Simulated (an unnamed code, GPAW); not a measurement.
# How V2SeS (model structure) absorbs and reflects light

Aim: the dielectric function of V2SeS (model structure), and the optical constants that follow from it. The cell was made here by substitution or stacking, whether or not such a phase is known. It was built so: 1 of the 2 Se atoms of the cell replaced by S in the P6_3/mmc structure of VSe. The cell is first relaxed with the unnamed code.

Calculated with GPAW 26.7.0; DFT, PBE, plane-wave PAW (GPAW data sets), scalar-relativistic, RPA, optical limit.

Report form: the programs' logs are mostly left out.

**1. The structure**

The structure is hexagonal, space group P-6m2 (No. 187). The conventional cell has a = 3.493 Å, b = 3.493 Å, c = 5.844 Å, α = 90.00°, β = 90.00°, γ = 120.00°. Nearest to Se lie 6 V at 2.49 Å. V has 3 Se at 2.49 Å and 3 S at 2.49 Å nearest. S has 6 V at 2.49 Å nearest. 1 of the 2 Se atoms of the cell replaced by S in the P6_3/mmc structure of VSe. Farther neighbours and most contacts between anions are not listed.

**2. Relaxation**

Spectra hang on bond lengths, so the cell is first brought to its minimum.

This step: DFT, PBE, plane-wave PAW, default files, scalar-relativistic, relaxation (unnamed code).

File input.yaml:

```yaml
crystal:
  lattice:
    - [3.4934340694, -2.9e-09, 0.0]
    - [-1.7467170322, 3.025402652, 0.0]
    - [0.0, 0.0, 5.84384615]
  atoms:
    - { symbol: Se, position: [0.3333333333, 0.6666666667, 0.25] }
    - { symbol: V, position: [0.0, 0.0, 0.5], spin: 2.0 }
    - { symbol: V, position: [0.0, 0.0, 0.0], spin: 2.0 }
    - { symbol: S, position: [0.6666666667, 0.3333333333, 0.75] }
magnetization:
  spin_polarized: true
kpoints:
  mp_grid: { grid: [7, 7, 4] }
scf:
  occupations: { method: fermi_dirac, width: 0.05 }
hamiltonian:
  xc: pbe
output:
  forces: true
  stress: true
relax:
  f_tol: 0.02
  max_steps: 50
  cell: {}
```

Launch:

```bash
dft run input.yaml --threads 1 --pin off --max-ram 4096MiB --backend cpu --events-out ev --progress --plain --runs-dir out
```

Run time: 37 s. Hardware: 1 thread of Intel Xeon Platinum 8488C (Sapphire Rapids), shared host; peak memory 0.44 GiB.

Relaxation path:

```tsv
step	energy less that of the first step (eV)	largest force component (eV/Å)	pressure (GPa)	volume (Å³)
1	0.0000	1.0457	4.71	61.76
2	-0.1338	0.6348	1.65	63.81
3	-0.1833	0.0751	-0.80	65.25
4	-0.1872	0.0009	-0.12	64.73
5	-0.1872	0.0015	0.00	64.64
6*	-0.1880	0.0015	0.00	64.64
```

Relaxation steps marked * repeat the geometry before them on a plane-wave basis chosen anew for their cell, so energy and pressure can jump there.

Forces are held to the 12 operations that the run works with; a distortion that breaks them can't arise in this run.

```tsv
conventional cell, symmetrised	before	after	change
a (Å)	3.493	3.567	+2.1 %
b (Å)	3.493	3.567	+2.1 %
c (Å)	5.844	5.868	+0.4 %
volume (Å³/atom)	15.44	16.16	+4.7 %
```

The atoms that moved most (Å, as changes of fractional coordinates times the final cell):

```tsv
atom	dx	dy	dz	length
V2	0.000	0.000	0.137	0.137
V3	0.000	0.000	-0.137	0.137
```

The relaxed structure:

```xyz
4
Lattice="3.5665 0.0000 0.0000 -1.7833 3.0887 0.0000 0.0000 0.0000 5.8678" Properties=species:S:1:pos:R:3 pbc="T T T"
Se    0.0000    2.0591    1.4669
V     0.0000    0.0000    3.0705
V     0.0000    0.0000   -0.1366
S     1.7833    1.0296    4.4008
```

The relaxation ends with a largest force component of 0.0015 eV/Å and a pressure of 0.00 GPa.

**3. Ground state**

First the ground state: is it a metal or has it a gap?

This step: DFT, PBE, plane-wave PAW (GPAW data sets), scalar-relativistic, ground state (GPAW 26.7.0).

File gs.py:

```python
from ase import Atoms
from ase.dft.bandgap import bandgap
from gpaw import GPAW, PW, FermiDirac

atoms = Atoms(['Se', 'V', 'V', 'S'],
              cell=[[3.566534004897, -0.000000002972, 0.000000000000],
                    [-1.783266999875, 3.088709053188, 0.000000000000],
                    [0.000000000000, 0.000000000000, 5.867756781500]],
              scaled_positions=[[0.333333333333, 0.666666666667, 0.250000000000],
                                [0.000000000000, 0.000000000000, 0.523278626600],
                                [0.000000000000, 0.000000000000, 0.976721373400],
                                [0.666666666667, 0.333333333333, 0.750000000000]],
              pbc=[True, True, True])
atoms.set_initial_magnetic_moments([0.0, 2.0, 2.0, 0.0])
atoms.calc = GPAW(mode=PW(450), xc='PBE', kpts={'size': (7, 7, 4), 'gamma': True},
                  occupations=FermiDirac(0.05), maxiter=150, txt='gs.txt')
print('energy (eV)', atoms.get_potential_energy())
print('Fermi level (eV)', atoms.calc.get_fermi_level())
print('valence electrons', atoms.calc.get_number_of_electrons())
print('gap (eV)', bandgap(atoms.calc, output=None)[0])
print('direct gap (eV)', bandgap(atoms.calc, direct=True, output=None)[0])
print('moments', atoms.get_magnetic_moments().round(3).tolist())
atoms.calc.write('gs.gpw')
```

Launch:

```bash
OMP_NUM_THREADS=1 python gs.py
```

This step gave:

```
energy       : -27.12 eV
Fermi energy : 9.573 eV
electrons    : 38
site moments : -0.032, 1.721, 1.721, -0.027 μB
```

There are states at the Fermi level within the smearing, so the occupations stay smeared and the carriers get a Drude term.

**4. Bands for the response**

The response needs many more empty bands than the density does.

This step: DFT, PBE, plane-wave PAW (GPAW data sets), scalar-relativistic, bands at fixed density (GPAW 26.7.0).

File nscf.py:

```python
from ase.dft.bandgap import bandgap
from gpaw import GPAW, FermiDirac

calc = GPAW('gs.gpw').fixed_density(kpts={'size': (12, 12, 6), 'gamma': True}, nbands=57, convergence={'bands': 51},
                                    occupations=FermiDirac(0.05), txt='nscf.txt')
print('gap (eV)', bandgap(calc, output=None)[0])
print('direct gap (eV)', bandgap(calc, direct=True, output=None)[0])
print('top band over the Fermi level (eV)', min(calc.get_eigenvalues(kpt=k)[50] for k in range(len(calc.get_ibz_k_points()))) - calc.get_fermi_level())
calc.write('full.gpw', mode='all')
```

Launch:

```bash
OMP_NUM_THREADS=1 python nscf.py
```

**5. Dielectric function, RPA**

Transitions between filled and empty bands, summed over the zone, give the optical response, so mesh, band count and broadening shape it.

The induced potential is part of this response.

This step: DFT, PBE, plane-wave PAW (GPAW data sets), scalar-relativistic, RPA, optical limit (GPAW 26.7.0).

File df.py:

```python
from gpaw.response.df import DielectricFunction

df = DielectricFunction('full.gpw', frequencies={'type': 'nonlinear', 'domega0': 0.03, 'omega2': 8},
                        ecut=50,
                        eta=0.15,
                        nbands=51,
                        rate=0.1,
                        txt='df.txt')
for direction in ['x', 'z']:
    df.get_dielectric_function(xc='RPA', direction=direction, filename=f'df_{direction}.csv')
```

Launch:

```bash
OMP_NUM_THREADS=1 python df.py
```

Some rows of df_x.csv (energy; Re and Im without local fields; Re and Im with them):

```text
0.000000, 492.629850, 0.000000, 492.269121, 0.000000
0.555532, 6.498947, 31.943550, 6.245893, 31.905526
1.143969, 3.172138, 19.107330, 2.920994, 19.099799
1.768324, 1.757667, 11.356883, 1.514506, 11.421287
2.431988, 3.684580, 8.578280, 3.380157, 8.699149
3.138794, 3.216853, 6.014048, 2.660494, 6.115629
3.893091, 4.763904, 5.367137, 4.177732, 5.153444
4.699832, 5.684761, 6.989824, 5.188872, 6.481137
5.564682, 2.823385, 8.597529, 2.736442, 8.194826
6.494155, 0.123087, 7.403410, 0.006396, 7.231492
7.495775, -0.493254, 5.903328, -0.766233, 5.693429
8.578281, -0.310782, 4.994777, -0.649937, 4.650552
9.751884, -1.333272, 4.262993, -1.549648, 3.767799
11.028587, -0.698164, 3.279139, -0.881885, 2.355499
12.422601, -1.695526, 2.776139, -0.890627, 2.358217
13.950874, -1.462956, 1.696880, -0.839022, 1.664272
15.633783, -0.969266, 0.966935, -0.575593, 1.062177
17.496047, -0.552241, 0.587876, -0.214476, 0.769674
19.567954, -0.154338, 0.330699, -0.083567, 0.536618
```

Sum at mesh points, not converged in k. Im ε against photon energy; read off at these points:

```tsv
photon energy (eV)	E ∥ x	E ∥ z
0.50	34.8	49.9
1.00	21.3	38.8
1.50	13.8	18.5
2.00	9.07	10.2
2.50	8.70	8.60
3.00	6.77	7.31
3.50	5.57	7.87
4.00	5.21	6.86
4.50	6.18	6.43
5.00	7.63	6.89
5.37	8.69	7.95
5.50	8.42	8.04
6.00	8.38	8.62
6.50	7.21	7.87
7.00	6.64	5.78
7.50	5.68	5.15
8.00	5.08	4.24
8.50	4.73	4.28
9.00	4.73	4.52
9.50	4.23	4.31
10.00	3.30	3.15
10.50	2.66	2.63
11.00	2.36	2.06
11.50	2.38	2.06
12.00	2.54	2.57
12.50	2.28	2.18
13.00	2.02	1.97
13.50	1.82	1.69
14.00	1.64	1.52
14.50	1.45	1.31
15.00	1.24	1.33
15.50	1.07	1.13
16.00	0.960	1.04
16.50	0.881	0.925
17.00	0.802	0.889
17.50	0.770	0.822
18.00	0.772	0.819
18.50	0.692	0.785
19.00	0.575	0.702
19.50	0.540	0.573
```

Values under 1 per cm are given as 1; sum at mesh points, not converged in k. Absorption coefficient against photon energy:

```tsv
photon energy (eV)	E ∥ x (1/cm)	E ∥ z (1/cm)
0.492	1.9e5	1.8e5
1.010	3.0e5	4.5e5
1.486	3.5e5	5.3e5
1.985	3.7e5	4.6e5
2.508	4.4e5	4.8e5
3.018	4.7e5	4.9e5
3.510	4.4e5	5.9e5
3.980	4.4e5	6.0e5
4.516	5.5e5	6.5e5
4.981	7.3e5	7.5e5
5.515	9.7e5	9.5e5
6.021	1.1e6	1.2e6
6.494	1.3e6	1.4e6
6.985	1.3e6	1.4e6
7.496	1.4e6	1.4e6
8.026	1.4e6	1.3e6
8.516	1.4e6	1.3e6
9.023	1.5e6	1.5e6
9.483	1.6e6	1.6e6
10.026	1.6e6	1.6e6
10.519	1.5e6	1.6e6
11.029	1.5e6	1.4e6
11.479	1.4e6	1.3e6
12.023	1.5e6	1.5e6
12.504	1.6e6	1.6e6
13.000	1.6e6	1.6e6
13.512	1.6e6	1.6e6
14.040	1.6e6	1.5e6
14.493	1.6e6	1.5e6
14.960	1.6e6	1.5e6
15.536	1.5e6	1.5e6
16.031	1.5e6	1.5e6
16.541	1.4e6	1.4e6
16.959	1.3e6	1.3e6
17.496	1.3e6	1.3e6
18.049	1.3e6	1.3e6
18.504	1.3e6	1.3e6
18.969	1.2e6	1.3e6
19.447	1.1e6	1.2e6
```

The reflectivity at normal incidence has structure finer than the step of the table below, so its rows give means over 1 eV, whole bins alone (the curve runs from 0.305 to 19.9 eV). Peaks (eV: height): E ∥ x 6.4: 37.6, 10.0: 39.6, 14.7: 35.1, 19.0: 27.8; E ∥ z 6.8: 42.0, 9.8: 41.3, 13.6: 34.4.

Sum at mesh points, not converged in k. Table of reflectivity at normal incidence by photon energy; means over each step:

```tsv
photon energy (eV)	E ∥ x (%)	E ∥ z (%)
1	51.6	62.5
2	38.1	45.1
3	29.9	32.8
4	25.3	30.5
5	31.0	30.5
6	35.6	36.9
7	35.8	39.6
8	34.3	33.9
9	34.7	33.3
10	38.4	39.6
11	31.9	33.9
12	29.1	28.0
13	32.6	32.7
14	33.3	32.4
15	34.1	30.1
16	32.4	29.8
17	28.2	26.3
18	25.0	23.8
19	25.9	25.9
```

Sum at mesh points, not converged in k. Table of loss function −Im 1/ε at q → 0 by energy loss; read off at these points:

```tsv
energy loss (eV)	E ∥ x	E ∥ z
0.5	0.0281	0.0143
1.0	0.0450	0.0258
1.5	0.0688	0.0498
2.0	0.101	0.0983
2.5	0.101	0.113
3.0	0.130	0.122
3.5	0.129	0.110
4.0	0.109	0.122
4.5	0.0949	0.125
5.0	0.0934	0.120
5.5	0.107	0.111
6.0	0.113	0.114
6.5	0.139	0.126
7.0	0.150	0.161
7.5	0.173	0.182
8.0	0.194	0.225
8.5	0.208	0.232
9.0	0.205	0.218
9.5	0.213	0.210
10.0	0.243	0.249
10.5	0.311	0.293
11.0	0.371	0.393
11.5	0.403	0.467
12.0	0.374	0.379
12.5	0.381	0.382
13.0	0.412	0.434
13.5	0.455	0.462
14.0	0.484	0.552
14.5	0.527	0.613
15.0	0.616	0.644
15.5	0.699	0.700
16.0	0.782	0.801
16.5	0.931	0.931
17.0	1.07	1.03
17.5	1.21	1.10
18.0	1.19	1.17
18.5	1.33	1.19
19.0	1.57	1.31
19.5	1.81	1.60
```

Sum at mesh points, not converged in k. The Im ε, E ∥ x by photon energy; read off at these points:

```tsv
photon energy (eV)	without local fields	with local fields
1.0	21.3	21.3
2.0	9.00	9.07
3.0	6.65	6.77
4.0	5.44	5.21
5.0	8.22	7.63
5.4	9.20	8.68
6.0	8.72	8.38
7.0	6.85	6.64
8.0	5.36	5.08
9.0	5.17	4.73
10.0	3.78	3.30
11.0	3.28	2.36
12.0	3.50	2.54
13.0	2.28	2.02
14.0	1.66	1.64
15.0	1.17	1.24
16.0	0.830	0.960
17.0	0.639	0.802
18.0	0.463	0.772
19.0	0.351	0.575
```

At chosen wavelengths:

```tsv
wavelength (nm)	n x	k x	R (%) x	1/α x	n z	k z	R (%) z	1/α z
1550	3.96	3.146	54.1	39 nm	5.42	4.305	63.7	29 nm
633	2.46	1.882	36.6	27 nm	2.25	2.313	43.4	22 nm
532	2.53	1.729	34.5	24 nm	2.31	2.072	39.4	20 nm
450	2.30	1.658	32.6	22 nm	2.26	1.730	33.6	21 nm
405	2.18	1.489	29.3	22 nm	2.30	1.563	31.0	21 nm
308	2.41	1.090	24.8	22 nm	2.30	1.502	30.0	16 nm
193	1.96	1.941	37.4	7.9 nm	1.97	2.051	39.5	7.5 nm
```

In reflection the computed colour is grey: x = 0.325, y = 0.341, luminous reflectivity 37 %.

**6. Summary of results**

At this level (PBE, RPA) V2SeS is a metal. The mesh is too coarse to trust the carriers' weight, the reflectivity or the colour to better than tens of per cent. The cell grew by 4.7 % in volume. In reflection the computed colour is grey: x = 0.325, y = 0.341, luminous reflectivity 37 %. The carriers' damping of 0.1 eV is typed, not computed; it shapes the response at the lowest energies. The magnetic state comes from one start and need not be the lowest. In this version of GPAW the matrix elements of the optical limit are incomplete, which can lower ε − 1 by up to a tenth where first-row anions or d states rule, and shift it by more in d metals. GPAW's carrier term has the form −ωp²/(ω + i·rate)², which damps like twice the rate and fails at low energy, so the curves leave the lowest energies out. The sum runs over mesh points 0.18 Å⁻¹ apart with no interpolation, so peaks are partly noise of the mesh, and the Drude plasma energy, a sum over the Fermi surface, isn't converged.

[Machine, clock and banner lines and Python warnings are left out of the logs.]

[Logs are printed without paths, hosts, clocks, repeated set-up lines and the standing remarks that a program may print on its own settings, such as how far it seeks lower states.]

[Hosts, paths, dates, database ids (printed as entryN), source tags and the programs' standing remarks are cut or masked in the printed files.]
